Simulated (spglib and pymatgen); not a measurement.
Simulated powder pattern, Fe Kα, λ = 1.93735 Å (kinematic, ideal powder, no thermal factors, no anomalous dispersion; the 14 strongest lines at most, above 1 %, up to 2θ = 90°):

```json
[
 {"2θ (°)": "31.13", "I/Imax (%)": "50"},
 {"2θ (°)": "33.28", "I/Imax (%)": "100"},
 {"2θ (°)": "34.64", "I/Imax (%)": "67"},
 {"2θ (°)": "35.31", "I/Imax (%)": "61"},
 {"2θ (°)": "44.85", "I/Imax (%)": "24"},
 {"2θ (°)": "47.78", "I/Imax (%)": "63"},
 {"2θ (°)": "49.80", "I/Imax (%)": "23"},
 {"2θ (°)": "54.03", "I/Imax (%)": "15"},
 {"2θ (°)": "56.77", "I/Imax (%)": "19"},
 {"2θ (°)": "60.54", "I/Imax (%)": "24"},
 {"2θ (°)": "60.78", "I/Imax (%)": "13"},
 {"2θ (°)": "61.22", "I/Imax (%)": "45"},
 {"2θ (°)": "69.87", "I/Imax (%)": "14"},
 {"2θ (°)": "70.86", "I/Imax (%)": "27"}
]
```

### Question
Pick the candidate that matches the pattern.
A. HfZrS6, Pm (No. 6), a = 5.1556 Å, b = 3.6255 Å, c = 9.2042 Å, α = γ = 90.00°, β = 96.82°
B. Ho4MnS7, Cm (No. 8), a = 12.4792 Å, b = 3.7761 Å, c = 11.4112 Å, α = γ = 90.00°, β = 105.01°
C. LiHfS2, R3m, hexagonal axes (No. 160), a = b = 3.5474 Å, c = 19.5149 Å, α = β = 90.00°, γ = 120.00°
D. Ho2HfS5, Pnma (No. 62), a = 11.4890 Å, b = 7.6865 Å, c = 7.2192 Å, α = β = γ = 90.00°

### Answer
D, Ho2HfS5, Pnma (No. 62), a = 11.4890 Å, b = 7.6865 Å, c = 7.2192 Å, α = β = γ = 90.00°

Other candidates: HfZrS6, DFT-relaxed, Materials Project mp-1224121; LiHfS2, DFT-relaxed, Materials Project mp-1207212; Ho4MnS7, DFT-relaxed, Materials Project mp-1223970.

Structure: Materials Project mp-1195954, relaxed with DFT. (spglib and pymatgen; tolerance 0.01 Å.)
